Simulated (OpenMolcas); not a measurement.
System: Co(F)2(OH2)2, isolated, at a loosely converged GFN2-xTB geometry, the same for all spins.

```xyz
9

Co     0.0000     0.0000     0.0000
F      0.3651     1.3964    -0.8940
F      0.0090    -1.5436     0.6449
O     -1.8606    -0.4620    -1.4918
H     -1.8242    -1.4193    -1.5982
H     -1.5716    -0.0624    -2.3208
O     -1.5010     1.3805     1.1999
H     -2.3712     1.1508     0.8602
H     -1.2635     2.2389     0.8288
```

Total charge 0.

Question: Write the OpenMolcas input for a CASSCF on the 3d orbitals of Co, averaged over all states of the highest spin that this space holds, in ANO-RCC-VDZP on Co, F, O and ANO-RCC-VDZ on H with RICD, no symmetry, and integrals for a later spin-orbit step. Starting orbitals come from a file.

Answer: Co2+ has 7 active electrons in 5 orbitals; the highest spin is the quartet, with 10 states.

```
&GATEWAY
Coord
9
Angstrom
Co     0.000000     0.000000     0.000000
F      0.365100     1.396400    -0.894000
F      0.009000    -1.543600     0.644900
O     -1.860600    -0.462000    -1.491800
H     -1.824200    -1.419300    -1.598200
H     -1.571600    -0.062400    -2.320800
O     -1.501000     1.380500     1.199900
H     -2.371200     1.150800     0.860200
H     -1.263500     2.238900     0.828800
Basis = Co.ANO-RCC-VDZP, F.ANO-RCC-VDZP, O.ANO-RCC-VDZP, H.ANO-RCC-VDZ
Group = NoSym
NoMove
RICD
AMFI
AngMom = 0.0 0.0 0.0
&SEWARD
* start.h5: active orbitals start as Co1 3d, inactive ones as the lowest guess orbitals orthogonal to them
&RASSCF
FileOrb = start.h5
Spin = 4
NActEl = 7 0 0
Inactive = 29
RAS2 = 5
CIRoot = 10 10 1
Iter = 200 100
OrbListing = nothing
PrWf = 0.1
```

This input converged in 15 iterations.
